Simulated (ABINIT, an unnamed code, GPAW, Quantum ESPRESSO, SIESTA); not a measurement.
**Code comparison for Hg (P1, 3 atoms in the cell)**

Self-consistent single point.

```
Hg
1.0
    5.46670     0.00000     0.00000
   -2.73335     4.73430     0.00000
    0.00000     0.00000     3.18522
Hg
3
Direct
  0.30303   0.65895   0.48289
  0.67809   0.34067   0.49745
  0.01889   0.00038   0.01966
```

Shared settings, as the unnamed code writes them: kpoints.mp_grid.grid = 3 3 5; scf.occupations.method = fermi_dirac; scf.occupations.width = 0.0073 Ry. Potentials and cutoffs stand in the table.

```csv
code,model,pressure (GPa),largest force (eV/Å),cutoff
GPAW,"LDA (Perdew-Wang 92), GPAW PAW datasets LDA (gpaw-data 1.0.1)",-3.99,0.248,550 eV
SIESTA,"LDA PW92, numerical atomic orbitals TZP, PseudoDojo LDA standard norm-conserving potentials (rewritten from UPF to PSML)",-17.14,0.561,grid 350 Ry
Quantum ESPRESSO,"LDA (PZ), GBRV 1.5 ultrasoft (LDA) pseudopotentials",-3.85,0.242,40 Ry
unnamed code,"LDA (PW92), PAW files made with PBE",-3.87,0.234,default
ABINIT,"LDA (PW92), norm-conserving pseudopotentials (PseudoDojo nc-sr-04 LDA standard)",-4.17,0.230,30 Ha
```

Size of the force on each atom (eV/Å): Sizes of forces hide their directions.

| code | Hg1 | Hg2 | Hg3 |
|---|---|---|---|
| GPAW | 0.248 | 0.206 | 0.077 |
| SIESTA | 0.561 | 0.209 | 0.429 |
| Quantum ESPRESSO | 0.242 | 0.203 | 0.067 |
| unnamed code | 0.234 | 0.198 | 0.064 |
| ABINIT | 0.230 | 0.196 | 0.062 |

On the unnamed code's run: spin-orbit coupling is off.

The spread over the programs that give each value: pressure within 13.29 GPa; largest force within 0.331 eV/Å.

SIESTA uses small atom-centred bases, whose incompleteness enters pressures, forces and empty levels differently from a plane-wave cutoff. The unnamed code's pressure is given at a fixed set of plane waves, as the other plane-wave codes print theirs; with its correction for the finite basis it is -3.84 GPa. The same LDA comes in different parametrisations, which differ slightly. In the pressure, SIESTA (by 13.21) lies more than 1 GPa from the median of the plane-wave programs. In the force vectors, SIESTA (by 0.378) lies more than 0.08 eV/Å from the median of the plane-wave programs.

On the base mesh (5 5 7) the same programs gave: the unnamed code pressure -4.34 GPa; Quantum ESPRESSO pressure -4.31 GPa; ABINIT pressure -4.63 GPa; GPAW pressure -4.32 GPa; SIESTA pressure -17.62 GPa.

The values differ from the base mesh's, so the mesh still matters here: the table compares the programs at equal settings.

The starting cell comes from a database of computed structures (which also holds hypothetical and non-ambient phases and stackings), without a prior relaxation at this level. Its atoms were displaced at random from the sites of space group no. 191.

Left out of this page: CP2K (on another mesh); Elk (not drawn, or without a comparable value).

Keys are those of the unnamed code.
